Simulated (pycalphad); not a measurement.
## Effect of Ni content in Cu-Ni

All values are pycalphad results on the COST 507 light-alloy database (1999) (1 atm), not direct measurements. The data set is of 1999 and partly superseded. Phase fractions are per mole of atoms. Diffusion is slow at the low end, where real alloys seldom reach equilibrium.

Question: One of these alloys has its liquidus at 1370 K, its solidus at 1366 K, and holds FCC_A1 1.00 at 500 K. Which?
(A) Cu-2.94Ni (at.%)
(B) Cu-0.98Ni (at.%)
(C) Cu-1.96Ni (at.%)
(D) Cu-0.24Ni (at.%)
(E) Cu-0.73Ni (at.%)

Answer: C, Cu-1.96Ni (at.%). The others: Cu-0.24Ni (at.%), liquidus 1359, solidus 1359; Cu-0.73Ni (at.%), liquidus 1362, solidus 1361; Cu-0.98Ni (at.%), liquidus 1364, solidus 1362; Cu-2.94Ni (at.%), liquidus 1376, solidus 1369

FCC_A1 is fcc.
